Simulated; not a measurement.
# Ge(111) with GeH3 on 25 % of the top atoms and H on the rest: bands and core levels

Aim: core-level components, unfolded bands and work function of Ge(111) with GeH3 on 25 % of the top atoms and H on the rest.

Main program and level: unnamed code; DFT, PBE, plane-wave PAW, default files, scalar-relativistic.

## (1) Set-up

The cell holds 35 atoms: 10 H and 25 Ge. Cell: a = 8.004 Å, b = 8.004 Å, c = 25.764 Å, α = 90.0°, β = 90.0°, γ = 60.0°. It derives from Ge. How the cell was made: terminated face; group: GeH3; share of top atoms: 0.25; rest: H; oxygen in back bonds: 0; lower face: H. Regions: ad, 7 atoms (1 Ge and 6 H); L1, 4 atoms (4 Ge); L2, 4 atoms (4 Ge); L3, 4 atoms (4 Ge); mid, 4 atoms (4 Ge); rest, 12 atoms (8 Ge and 4 H). Vacuum lies along c.

## (2) Relaxation

Levels and vacuum steps follow bond lengths, so the atoms are relaxed first. 12 atoms are held to stand for the bulk. A dipole correction cancels the field between unlike faces.

File input.yaml:

```yaml
crystal:
  lattice:
    - [8.004448763, 0.0, 0.0]
    - [4.0022243815, 6.9320559721, 0.0]
    - [0.0, 0.0, 25.7635756781]
  atoms:
    - { symbol: H, position: [4.1117e-05, 0.180227953, 0.728298584] }
    - { symbol: H, position: [0.81973144, 4.0098e-05, 0.728298584] }
    - { symbol: H, position: [0.180228972, 0.819731949, 0.728298584] }
    - { symbol: Ge, position: [0.0, 0.0, 0.708463604] }
    - { symbol: H, position: [0.5, 0.0, 0.67391871] }
    - { symbol: H, position: [0.0, 0.5, 0.67391871] }
    - { symbol: H, position: [0.5, 0.5, 0.67391871] }
    - { symbol: Ge, position: [0.0, 0.0, 0.617249557] }
    - { symbol: Ge, position: [0.5, 0.0, 0.617249557] }
    - { symbol: Ge, position: [0.0, 0.5, 0.617249557] }
    - { symbol: Ge, position: [0.5, 0.5, 0.617249557] }
    - { symbol: Ge, position: [0.833333333, 0.333333333, 0.585540037] }
    - { symbol: Ge, position: [0.333333333, 0.333333333, 0.585540037] }
    - { symbol: Ge, position: [0.833333333, 0.833333333, 0.585540037] }
    - { symbol: Ge, position: [0.333333333, 0.833333333, 0.585540037] }
    - { symbol: Ge, position: [0.833333333, 0.333333333, 0.490411475] }
    - { symbol: Ge, position: [0.333333333, 0.333333333, 0.490411475] }
    - { symbol: Ge, position: [0.833333333, 0.833333333, 0.490411475] }
    - { symbol: Ge, position: [0.333333333, 0.833333333, 0.490411475] }
    - { symbol: Ge, position: [0.166666667, 0.166666667, 0.458701955] }
    - { symbol: Ge, position: [0.666666667, 0.166666667, 0.458701955] }
    - { symbol: Ge, position: [0.166666667, 0.666666667, 0.458701955] }
    - { symbol: Ge, position: [0.666666667, 0.666666667, 0.458701955] }
    - { symbol: Ge, position: [0.166666667, 0.166666667, 0.363573393] }
    - { symbol: Ge, position: [0.666666667, 0.166666667, 0.363573393] }
    - { symbol: Ge, position: [0.166666667, 0.666666667, 0.363573393] }
    - { symbol: Ge, position: [0.666666667, 0.666666667, 0.363573393] }
    - { symbol: Ge, position: [0.0, 0.0, 0.331863873] }
    - { symbol: Ge, position: [0.5, 0.0, 0.331863873] }
    - { symbol: Ge, position: [0.0, 0.5, 0.331863873] }
    - { symbol: Ge, position: [0.5, 0.5, 0.331863873] }
    - { symbol: H, position: [0.0, 0.0, 0.271701416] }
    - { symbol: H, position: [0.5, 0.0, 0.271701416] }
    - { symbol: H, position: [0.0, 0.5, 0.271701416] }
    - { symbol: H, position: [0.5, 0.5, 0.271701416] }
kpoints:
  mp_grid: { grid: [3, 3, 1] }
scf:
  occupations: { method: fermi_dirac, width: 0.02 }
  n_extra_bands: 25
hamiltonian:
  xc: pbe
  pseudopotentials: { kind: paw }
output:
  forces: true
  write_potential: true
  volumetric_format: []
efield:
  axis: 3
  dipole_correction: true
relax:
  f_tol: 0.03
  max_steps: 70
  constraints: [{ sites: [23, 24, 25, 26, 27, 28, 29, 30, 31, 32, 33, 34] }]
```

Command:

```console
dft run input.yaml --threads 4 --pin off --max-ram 11264MiB --backend cpu --events-out ev --progress --plain --runs-dir out
```

Numbers of over 12 decimals in the logs are rounded to 6 here.

The log of the run:

```text
Warning: the atoms were moved onto the symmetric positions of the space group found under crystal.symmetry.tolerance 1.0e-5 (fractional; no operation is sought that the atoms, as they stand in a round, miss by more than twice it, and no atom is moved by as much as it), and the run uses the moved positions. Before a round's move an operation carried an atom to 1.35e-5 Å from where it should land, the largest such dist [...]
scf.n_extra_bands = 25 over 180 filled bands (N_el = 360.0): the run solves 205 bands
Engine: dft, aarch64-unknown-linux-gnu
Pseudopotentials: kind: paw
Pseudopotential: H, paw, valence charge 1, recommended cutoff 420 eV (normal), H.paw
Pseudopotential: Ge, paw, valence charge 14, recommended cutoff 420 eV (normal), Ge.paw
Functional definition: PBE
  parameter kappa = 0.804
  parameter beta = 0.066725
  exchange = pbe_x(kappa = kappa, mu = beta*pi^2/3)
  correlation = pbe_c(beta = beta)
Crystal: 35 atoms, lattice volume = 1429.551 Å³
Basis set: ecut = 420 eV, 27981 PW (Γ), exchange–correlation on 108×108×360 points (8 copies of the dense FFT grid, shifted against one another)
Bands: 205, of which v1, the nominal top of the filled ones, is band 180 counted from 1 (179 counted from 0)
Symmetry: 3 space group operations
Space group: P3 (ITA 143), of the structure as read, at distance tolerance 1.1e-4 Å
k-points: 3 of 9 (time reversal used)
Non-local potential: H, projectors of the file, l = 0: 2, l = 1: 1
Non-local potential: Ge, projectors of the file, l = 0: 2, l = 1: 2, l = 2: 3, l = 3: 1
PAW form: soft (Blöchl's): semilocal exchange-correlation on the pseudo side does not see the compensation charge
PAW one-centre angular grid: H, 110 points (default); XC on 64 Gauss nodes
PAW one-centre angular grid: Ge, 590 points (default); XC on 64 Gauss nodes
Initial density: superposition of atomic densities (neutral atoms: chi_scale 0, normalization atom), corrected by the library's trained network
Initial wavefunctions: pseudopotential atomic-orbital guess
Functional: x = pbe(κ = 0.804, μ = 0.219515), c = pbe(β = 0.066725)
SCF iter   1: F=—  HF=-107530.340375 eV  |F-HF|=—  |Δ(HF+E_count)|=         —  Δρ=1.19e-3  dr2=7.40e-2  ethr=1.77e-3  p=0.014 e·Å  D=1.75e-3 V/Å  ΔV_dip=-0.05 eV  dr2_dipole=7.54e-3  V_vac-E_F(+/−)=4.19/4.23 eV  ⟨swp⟩=6.3  Hψ=2293  notcnv=0  defer=6
efield: sawtooth ramp at fractional position 0.9500 (placed from the atoms, in the widest stretch of the axis that holds none; the zero of the levels goes with the place), width 0.1000; the density the first Hamiltonian is built on has a dipole p = 0.014 e·Å; the dipole correction subtracts the counter field D = 1.75e-3 V/Å, which shifts the + side's vacuum level by -0.05 eV against the − side's; the planar-averaged density in the ramp window peaks in size at 4.3e-5 e/Å³
preconditioner: auto → Resta (q_TF=auto, 2.168 Å⁻¹)  ε∞=1.8  [insulator: Δε(μ)=0.577 eV  Ē_g=21.422 eV  σ=0.020 eV  W_gap=1.00  n_scr=250 (ndim 8)  ℏωp=18.6 eV  f_vac=0.545  D(μ)=0.00/eV (n_scr^D=0)  ε∞_Penn≈1.8  vacuum switching on, ρ_ref=3.3e-2 e/Å³]
SCF iter   2: F=—  HF=-107530.334213 eV  |F-HF|=—  |Δ(HF+E_count)|=   6.16e-3  Δρ=7.17e-4  dr2=9.01e-2  ethr=2.06e-5  p=0.122 e·Å  D=1.54e-2 V/Å  ΔV_dip=-0.40 eV  dr2_dipole=3.40e-2  V_vac-E_F(+/−)=4.00/4.39 eV  ⟨swp⟩=4.0  Hψ=1401  notcnv=0  defer=46
SCF iter   3: F=—  HF=-107530.327380 eV  |F-HF|=—  |Δ(HF+E_count)|=   6.83e-3  Δρ=4.71e-4  dr2=3.66e-2  ethr=2.06e-5  p=0.000 e·Å  D=2.22e-5 V/Å  ΔV_dip=-0.00 eV  dr2_dipole=1.88e-2  V_vac-E_F(+/−)=4.10/4.10 eV  ⟨swp⟩=3.7  Hψ=730  notcnv=0  defer=46
SCF iter   4: F=—  HF=-107530.324239 eV  |F-HF|=—  |Δ(HF+E_count)|=   3.14e-3  Δρ=3.17e-4  dr2=5.31e-3  ethr=1.02e-5  p=0.048 e·Å  D=6.04e-3 V/Å  ΔV_dip=-0.16 eV  dr2_dipole=1.07e-5  V_vac-E_F(+/−)=3.97/4.13 eV  ⟨swp⟩=2.7  Hψ=708  notcnv=0  defer=46
SCF iter   5: F=—  HF=-107530.323735 eV  |F-HF|=—  |Δ(HF+E_count)|=   5.04e-4  Δρ=1.29e-4  dr2=3.45e-4  ethr=1.47e-6  p=0.045 e·Å  D=5.63e-3 V/Å  ΔV_dip=-0.15 eV  dr2_dipole=1.97e-5  V_vac-E_F(+/−)=3.98/4.12 eV  ⟨swp⟩=2.0  Hψ=717  notcnv=0  defer=46
SCF iter   6: F=—  HF=-107530.323958 eV  |F-HF|=—  |Δ(HF+E_count)|=   2.23e-4  Δρ=4.67e-5  dr2=4.42e-5  ethr=9.58e-8  p=0.044 e·Å  D=5.62e-3 V/Å  ΔV_dip=-0.14 eV  dr2_dipole=1.40e-7  V_vac-E_F(+/−)=3.97/4.11 eV  ⟨swp⟩=3.0  Hψ=1109  notcnv=0  defer=46
SCF iter   7: F=-107530.323998 eV  HF=-107530.323994 eV  |F-HF|=4.11e-6  |Δ(HF+E_count)|=   3.63e-5  Δρ=1.19e-5  dr2=2.08e-6  ethr=6.25e-9  p=0.044 e·Å  D=5.56e-3 V/Å  ΔV_dip=-0.14 eV  dr2_dipole=5.24e-9  V_vac-E_F(+/−)=3.97/4.11 eV  ⟨swp⟩=10.0  Hψ=5311  notcnv=0
SCF 1 converged in 7 iterations: F = -107530.323998 eV  dr2 = 2.08e-6
  greatest PAW one-centre occupation: 0.998 electrons in one spin orbital (limit 2), on the Ge atom at site 3 (counted from 0), in its partial waves of l = 2
relax step   1: F+E_penalty+E_count = -107530.32399804 eV  Δ(F+E_penalty+E_count) = +0.000e0 eV  max|allowed force component| = 1.722e0 eV/Å  Δτ_max = 0.0000 Å  (7 SCF iters, dr2 threshold 2.25e-5 eV, accepted)
Initial density: handed on by an earlier stage of this run
Initial wavefunctions: those handed on with the density
iter 1 solved again at ethr=1.05e-4 eV; its pass at ethr=3.10e-3 eV (dr2=3.77e-1 eV) is discarded
SCF iter   1: F=—  HF=-107530.691329 eV  |F-HF|=—  |Δ(HF+E_count)|=         —  Δρ=6.49e-3  dr2=3.84e-1  ethr=1.05e-4  p=0.044 e·Å  D=5.55e-3 V/Å  ΔV_dip=-0.14 eV  dr2_dipole=1.20e-2  V_vac-E_F(+/−)=3.91/4.05 eV  ⟨swp⟩=1.0  Hψ=1831  notcnv=0  defer=53
efield: sawtooth ramp at fractional position 0.9500 (handed on by an earlier solve), width 0.1000; the density the first Hamiltonian is built on has a dipole p = 0.044 e·Å; the dipole correction subtracts the counter field D = 5.55e-3 V/Å, which shifts the + side's vacuum level by -0.14 eV against the − side's; the planar-averaged density in the ramp window peaks in size at 2.7e-5 e/Å³
preconditioner: auto → Resta (q_TF=auto, 2.168 Å⁻¹)  ε∞=1.8  [insulator: Δε(μ)=0.587 eV  Ē_g=21.369 eV  σ=0.020 eV  W_gap=1.00  n_scr=250 (ndim 8)  ℏωp=18.6 eV  f_vac=0.539  D(μ)=0.00/eV (n_scr^D=0)  ε∞_Penn≈1.8  vacuum switching on, ρ_ref=3.3e-2 e/Å³]
SCF iter   2: F=—  HF=-107530.630611 eV  |F-HF|=—  |Δ(HF+E_count)|=   6.07e-2  Δρ=2.82e-3  dr2=9.41e-2  ethr=1.05e-4  p=-0.102 e·Å  D=-1.29e-2 V/Å  ΔV_dip=0.33 eV  dr2_dipole=2.76e-2  V_vac-E_F(+/−)=4.30/3.97 eV  ⟨swp⟩=3.0  Hψ=772  notcnv=0  defer=53
[...]
SCF iter   4: F=—  HF=-107530.652499 eV  |F-HF|=—  |Δ(HF+E_count)|=   2.20e-7  Δρ=2.41e-6  dr2=1.02e-6  ethr=4.53e-10  p=0.005 e·Å  D=6.34e-4 V/Å  ΔV_dip=-0.02 eV  dr2_dipole=6.81e-7  V_vac-E_F(+/−)=4.02/4.04 eV  ⟨swp⟩=2.0  Hψ=655  notcnv=0  defer=53
SCF iter   5: F=-107530.652499 eV  HF=-107530.652499 eV  |F-HF|=1.58e-8  |Δ(HF+E_count)|=   1.29e-7  Δρ=1.16e-6  dr2=4.61e-8  ethr=2.78e-11  p=0.005 e·Å  D=6.78e-4 V/Å  ΔV_dip=-0.02 eV  dr2_dipole=3.22e-9  V_vac-E_F(+/−)=4.02/4.04 eV  ⟨swp⟩=7.0  Hψ=3684  notcnv=0
SCF 4 converged in 5 iterations: F = -107530.652499 eV  dr2 = 4.61e-8
relax step   4: F+E_penalty+E_count = -107530.65249879 eV  Δ(F+E_penalty+E_count) = -1.468e-6 eV  max|allowed force component| = 2.415e-2 eV/Å  Δτ_max = 0.0000 Å  (5 SCF iters, accepted)
NSCF: frozen V_eff on 3 k-points
the band table was solved once a step of the walk had ended and its energy, with any forces and stress, was formed, with the checks that follow a solve (2494 applications of the Hamiltonian). They found nothing against the state; the energy, forces and stress were not computed again (output.eigenvalues in the input reference)
WARN: The output density's exchange-correlation potential varies sharply where the density is thin. Do not read a vacuum level from v_tot or v_xc, or from such a field of the output density. On a cell that repeats whose density bears no net charge and no dipole along the vacuum's axis use v_es (v_loc + v_h of the components); under efield.dipole_correction with no amplitude use v_es + v_field, which holds any externa [...]
SCF converged after 5 iterations
Free energy (F): -107530.652499 eV
Harris-Foulkes:  -107530.652499 eV  (|F-HF|=1.58e-8)
Internal energy: -107530.652499 eV  (E = F + TS)
E sigma→0 (E₀):  -107530.652499 eV
Entropy (-TS):   -0.000000 eV (-0.000 meV/atom)
Fermi energy:    1.137717 eV
Dipole field:    D = 0.000650 V/Å  (p = 0.005134 e·Å, saw-weighted, corrected)
Work function:   Φ+ = 4.0238 eV   Φ− = 4.0405 eV
Levels:          The Fermi level and band energies are counted from a zero that moves with the ramp; work functions are not
--- Per-component energies (eV) ---
  E_band       = -6405.012715
  E_kinetic    = 2914.183829
  E_local      = -379051.829094  (includes V_loc(G=0)·N_el)
  E_nonlocal   = 10488.883877
  E_hartree    = 184408.542622
  E_xc         = -1972.592748
  E_vxc        = -1722.578033  (∫ρ·V_xc dr)
  E_paw        = -50513.476580  (= ΣΔE_a)
  E_vpaw       = -7850.905386  (= ΣTr[D̂ρ^β])
  E_aug_tail   = -0.004332  (compensation charges beyond the density's cutoff)
  E_efield     = 0.000002  (sawtooth field / dipole correction)
  E_vefield    = 0.078842  (∫n·V_field dr)
  E_ewald      = 126195.639926
  E_smearing   = -0.000000  (= −TS)
  E_closure    = -0.000000  (closes the sum)
  Σ components = -107530.652499   (vs F -107530.652499, Δ=0.00e0)
--- Forces (eV/Å), atoms counted from 1 ---
  atom   1  H     -0.00779485    -0.02004114    -0.00051580
  atom   2  H      0.02125356     0.00327004    -0.00051580
  atom   3  H     -0.01345872     0.01677111    -0.00051580
  atom   4  Ge     0.00000000     0.00000000     0.00649845
  atom   5  H      0.00085136     0.00541876     0.02253298
  atom   6  H      0.00426711    -0.00344668     0.02253298
  atom   7  H     -0.00511846    -0.00197209     0.02253298
  atom   8  Ge     0.00000000    -0.00000000     0.01480588
  atom   9  Ge    -0.00130680    -0.00585282    -0.02414703
  atom  10  Ge    -0.00441529     0.00405813    -0.02414703
  atom  11  Ge     0.00572209     0.00179469    -0.02414703
  atom  12  Ge     0.00018648    -0.00412465     0.00212211
  atom  13  Ge     0.00000000     0.00000000     0.01384918
  atom  14  Ge     0.00347881     0.00222382     0.00212211
  atom  15  Ge    -0.00366529     0.00190083     0.00212211
  atom  16  Ge     0.00055991     0.00278143     0.01436059
  atom  17  Ge    -0.00000000    -0.00000000     0.01832350
  atom  18  Ge    -0.00268874    -0.00090582     0.01436059
  atom  19  Ge     0.00212884    -0.00187561     0.01436059
  atom  20  Ge    -0.00297309    -0.00207283    -0.02154275
  atom  21  Ge     0.00328167    -0.00153836    -0.02154275
  atom  22  Ge    -0.00030858     0.00361119    -0.02154275
  atom  23  Ge    -0.00000000     0.00000000    -0.00437399
  atom  24  Ge     0.00120863     0.00058632    -0.05462657
  atom  25  Ge    -0.00111208     0.00075354    -0.05462657
  atom  26  Ge    -0.00009655    -0.00133986    -0.05462657
  atom  27  Ge     0.00000000    -0.00000000    -0.05271050
  atom  28  Ge    -0.00000000     0.00000000     0.14206274
  atom  29  Ge    -0.00011759     0.00279746     0.14095526
  atom  30  Ge     0.00248146    -0.00129690     0.14095526
  atom  31  Ge    -0.00236388    -0.00150056     0.14095526
  atom  32  H     -0.00000000     0.00000000    -0.09288302
  atom  33  H      0.00016442    -0.00021422    -0.09433256
  atom  34  H     -0.00026773    -0.00003528    -0.09433256
  atom  35  H      0.00010331     0.00024950    -0.09433256
  max |Σ_I F_I| component: 9.08e-6 eV/Å
--- Band table (eV) ---
  k-point 0: bands = [... 176 lower, 0.3099, 0.3099, 0.8354, 0.8354, 1.4261, 1.6646, 1.7570, 1.8432, ... 21 higher]
  k-point 1: bands = [... 176 lower, -0.4187, -0.3356, -0.2113, 0.3709, 2.0592, 2.1415, 2.5367, 2.5804, ... 21 higher]
  k-point 2: bands = [... 176 lower, -1.2073, -0.4926, -0.4696, -0.3871, 3.0392, 3.0691, 3.0862, 3.1559, ... 21 higher]
--- Relaxed structure (4 steps of the walk, 4 accepted, 0 SCFs on fresh bases) ---
  F+E_penalty+E_count = -107530.65249879 eV   max|allowed force component| = 2.415e-2 eV/Å
  atoms:
    - { symbol: H, position: [0.00148184, 0.180172, 0.737493] }
    - { symbol: H, position: [0.818346, 0.00148184, 0.737493] }
    - { symbol: H, position: [0.180172, 0.818346, 0.737493] }
    - { symbol: Ge, position: [3.384126645382843e-17, 0, 0.716940] }
    - { symbol: H, position: [0.499196, -0.000117017, 0.679955] }
    - { symbol: H, position: [-0.000117017, 0.500921, 0.679955] }
    - { symbol: H, position: [0.500921, 0.499196, 0.679955] }
    - { symbol: Ge, position: [3.2085095715379205e-17, 0, 0.621469] }
    - { symbol: Ge, position: [0.500068, -0.000101441, 0.619583] }
    - { symbol: Ge, position: [-0.000101441, 0.500033, 0.619583] }
    - { symbol: Ge, position: [0.500033, 0.500068, 0.619583] }
    - { symbol: Ge, position: [0.833712, 0.332407, 0.588330] }
    - { symbol: Ge, position: [0.333333, 0.333333, 0.588216] }
    - { symbol: Ge, position: [0.833880, 0.833712, 0.588330] }
    - { symbol: Ge, position: [0.332407, 0.833880, 0.588330] }
    - { symbol: Ge, position: [0.833460, 0.333126, 0.492328] }
    - { symbol: Ge, position: [0.333333, 0.333333, 0.492285] }
    - { symbol: Ge, position: [0.833414, 0.833460, 0.492328] }
    - { symbol: Ge, position: [0.333126, 0.833414, 0.492328] }
    - { symbol: Ge, position: [0.166696, 0.166665, 0.459497] }
    - { symbol: Ge, position: [0.666639, 0.166696, 0.459497] }
    - { symbol: Ge, position: [0.166665, 0.666639, 0.459497] }
    - { symbol: Ge, position: [0.666667, 0.666667, 0.459525] }
    - { symbol: Ge, position: [0.166667, 0.166667, 0.363573393] }
    - { symbol: Ge, position: [0.666667, 0.166667, 0.363573393] }
    - { symbol: Ge, position: [0.166667, 0.666667, 0.363573393] }
    - { symbol: Ge, position: [0.666667, 0.666667, 0.363573393] }
    - { symbol: Ge, position: [3.034390316164614e-17, 0.0, 0.331863873] }
    - { symbol: Ge, position: [0.5, 0.0, 0.331863873] }
    - { symbol: Ge, position: [0.0, 0.5, 0.331863873] }
    - { symbol: Ge, position: [0.5, 0.5, 0.331863873] }
    - { symbol: H, position: [3.034390316164614e-17, 0.0, 0.271701416] }
    - { symbol: H, position: [0.5, 0.0, 0.271701416] }
    - { symbol: H, position: [0.0, 0.5, 0.271701416] }
    - { symbol: H, position: [0.5, 0.5, 0.271701416] }
```

It took 1.8 min on 4 threads of Arm Neoverse V1, shared host; peak memory 4 GiB; 7.3 min of CPU time.

Relaxation path:

| step | energy less that of the first step (eV) | largest force component (eV/Å) |
| --- | --- | --- |
| 1 | 0.0000 | 1.7224 |
| 2 | -0.2955 | 0.5293 |
| 3 | -0.3285 | 0.0242 |
| 4 | -0.3285 | 0.0241 |

The run keeps the 3 symmetry operations that it works with, so distortions that break them were not tested.

The atoms that moved most (Å):

| atom | dx | dy | dz | length |
| --- | --- | --- | --- | --- |
| H3 | -0.006 | -0.010 | 0.237 | 0.237 |
| H2 | -0.005 | 0.010 | 0.237 | 0.237 |
| H1 | 0.011 | 0.000 | 0.237 | 0.237 |
| Ge4 | 0.000 | 0.000 | 0.218 | 0.218 |
| H6 | 0.003 | 0.006 | 0.156 | 0.156 |
| H7 | 0.004 | -0.006 | 0.156 | 0.156 |
| H5 | -0.007 | -0.001 | 0.156 | 0.156 |
| Ge8 | 0.000 | 0.000 | 0.109 | 0.109 |

Final coordinates:

```cif
data_structure
_symmetry_space_group_name_H-M 'P 1'
_symmetry_Int_Tables_number 1
_cell_length_a 8.0044
_cell_length_b 8.0044
_cell_length_c 25.7636
_cell_angle_alpha 90.000
_cell_angle_beta 90.000
_cell_angle_gamma 60.000
_cell_volume 1429.55
loop_
_atom_site_label
_atom_site_type_symbol
_atom_site_fract_x
_atom_site_fract_y
_atom_site_fract_z
_atom_site_occupancy
H1 H 0.00148 0.18017 0.73749 1
H2 H 0.81835 0.00148 0.73749 1
H3 H 0.18017 0.81835 0.73749 1
Ge4 Ge 0.00000 0.00000 0.71694 1
H5 H 0.49920 0.99988 0.67996 1
H6 H 0.99988 0.50092 0.67996 1
H7 H 0.50092 0.49920 0.67996 1
Ge8 Ge 0.00000 0.00000 0.62147 1
Ge9 Ge 0.50007 0.99990 0.61958 1
Ge10 Ge 0.99990 0.50003 0.61958 1
Ge11 Ge 0.50003 0.50007 0.61958 1
Ge12 Ge 0.83371 0.33241 0.58833 1
Ge13 Ge 0.33333 0.33333 0.58822 1
Ge14 Ge 0.83388 0.83371 0.58833 1
Ge15 Ge 0.33241 0.83388 0.58833 1
Ge16 Ge 0.83346 0.33313 0.49233 1
Ge17 Ge 0.33333 0.33333 0.49229 1
Ge18 Ge 0.83341 0.83346 0.49233 1
Ge19 Ge 0.33313 0.83341 0.49233 1
Ge20 Ge 0.16670 0.16666 0.45950 1
Ge21 Ge 0.66664 0.16670 0.45950 1
Ge22 Ge 0.16666 0.66664 0.45950 1
Ge23 Ge 0.66667 0.66667 0.45953 1
Ge24 Ge 0.16667 0.16667 0.36357 1
Ge25 Ge 0.66667 0.16667 0.36357 1
Ge26 Ge 0.16667 0.66667 0.36357 1
Ge27 Ge 0.66667 0.66667 0.36357 1
Ge28 Ge 0.00000 0.00000 0.33186 1
Ge29 Ge 0.50000 0.00000 0.33186 1
Ge30 Ge 0.00000 0.50000 0.33186 1
Ge31 Ge 0.50000 0.50000 0.33186 1
H32 H 0.00000 0.00000 0.27170 1
H33 H 0.50000 0.00000 0.27170 1
H34 H 0.00000 0.50000 0.27170 1
H35 H 0.50000 0.50000 0.27170 1
```

Numbers from this step:

| Property | Result |
| --- | --- |
| free energy | -107530.6525 eV |
| Fermi energy | 1.138 eV |
| symmetry operations | 3 |
| gap on the k-mesh | 0.5907 eV |
| ionisation potential, upper face | 4.326 eV |
| upper vacuum level less the lowest empty level (Kohn–Sham affinity) | 3.735 eV |
| ionisation potential, lower face | 4.343 eV |

The relaxation ends 9.4 meV an atom lower, with a largest force component of 0.024 eV/Å on the free atoms.

[end of part 1 of 3]

[Logs are printed without paths, hosts, clocks, repeated set-up lines and the standing remarks that a program may print on its own settings, such as how far it seeks lower states.]

[Hosts, paths, dates, database ids (printed as entryN), source tags and the programs' standing remarks are cut or masked in the printed files.]

[Maps of the electrostatic potential energy from the program leave out the sawtooth potential of an applied field or a dipole correction, so their vacuum need not be flat; work functions include it.]
